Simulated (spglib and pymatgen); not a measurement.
```yaml
crystal:
  lattice:
    - [0.00000, 6.92079, 12.16325]
    - [2.80632, 0.00000, 12.16325]
    - [2.80632, 6.92079, 0.00000]
  atoms:
    - { symbol: Rb, position: [0.82249, 0.82249, 0.17751] }
    - { symbol: Rb, position: [0.17751, 0.17751, 0.82249] }
    - { symbol: Rb, position: [0.42751, 0.42751, 0.07249] }
    - { symbol: Rb, position: [0.07249, 0.07249, 0.42751] }
    - { symbol: Ta, position: [0.00000, 0.00000, 0.00000] }
    - { symbol: Ta, position: [0.25000, 0.25000, 0.25000] }
    - { symbol: Cu, position: [0.50000, 0.50000, 0.50000] }
    - { symbol: Cu, position: [0.75000, 0.75000, 0.75000] }
    - { symbol: S, position: [0.53384, 0.85922, 0.15716] }
    - { symbol: S, position: [0.85922, 0.53384, 0.44978] }
    - { symbol: S, position: [0.44978, 0.15716, 0.85922] }
    - { symbol: S, position: [0.15716, 0.44978, 0.53384] }
    - { symbol: S, position: [0.71616, 0.39078, 0.09284] }
    - { symbol: S, position: [0.39078, 0.71616, 0.80022] }
    - { symbol: S, position: [0.80022, 0.09284, 0.39078] }
    - { symbol: S, position: [0.09284, 0.80022, 0.71616] }
```

Task: Determine the space group and list the independent atoms.

Result: Orthorhombic, point group mmm, Pearson symbol oF64; the primitive cell holds 16 atoms. Sites, in one of the equivalent choices of origin:

Space group Fddd, origin choice 1 (No. 70); a = 5.6126 Å, b = 13.8416 Å, c = 24.3265 Å, α = 90.00°, β = 90.00°, γ = 90.00°

```tsv
atom	site	symmetry	x	y	z
Rb	16g	..2	0.0000	0.0000	0.1775
Ta	8a	222	0.0000	0.0000	0.0000
Cu	8b	222	0.5000	0.5000	0.5000
S	32h	1	0.0082	0.1545	0.3035
```

Structure: Materials Project mp-11923, relaxed with DFT. By spglib and pymatgen, symprec 0.01 Å.
